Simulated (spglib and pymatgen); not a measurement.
Sm$_{3}$Hg in I4/mmm

```cif
data_Hg2Sm6
_chemical_formula_sum 'Sm6 Hg2'
_space_group_name_H-M_alt 'I4/mmm'
_space_group_IT_number 139
_space_group_name_Hall '-I 4 2'
_cell_length_a 4.75165
_cell_length_b 4.75165
_cell_length_c 10.10770
_cell_angle_alpha 90.000
_cell_angle_beta 90.000
_cell_angle_gamma 90.000
loop_
_atom_site_label
_atom_site_type_symbol
_atom_site_symmetry_multiplicity
_atom_site_Wyckoff_symbol
_atom_site_fract_x
_atom_site_fract_y
_atom_site_fract_z
_atom_site_occupancy
Sm1 Sm 4 d 0.00000 0.50000 0.25000 1
Sm2 Sm 2 b 0.00000 0.00000 0.50000 1
Hg1 Hg 2 a 0.00000 0.00000 0.00000 1
```

Q: Decompose the zone-centre vibrations into irreducible representations and say which are IR or Raman active.

A: Point group 4/mmm, 4 atoms in the primitive cell, 12 modes. Γ = B1g + Eg + 3A2u + 3Eu. Acoustic: A2u + Eu. IR active: 2A2u + 2Eu. Raman active: B1g + Eg. Silent: none. (Labels as in phonopy's character tables, standard setting.)

Q: Can this crystal be polar, piezoelectric or chiral, and how many independent tensor components has it?

A: 
* **Point group**: 4/mmm
* **Centre of inversion**: yes
* **Chiral (Sohncke) group**: no
* **Spontaneous polarisation**: forbidden
* **Dielectric tensor**: 2 independent; non-zero ε11, ε22, ε33
* **Piezoelectric tensor**: all zero
* **Elastic tensor**: 6 independent; non-zero C11, C12, C13, C22, C23, C33, C44, C55, C66

(Cartesian frame: a along x, b in the xy plane; Voigt indices.)

Coordinates from mp-978795 of the Materials Project (computed, not measured). Worked out with spglib and pymatgen to 0.01 Å.
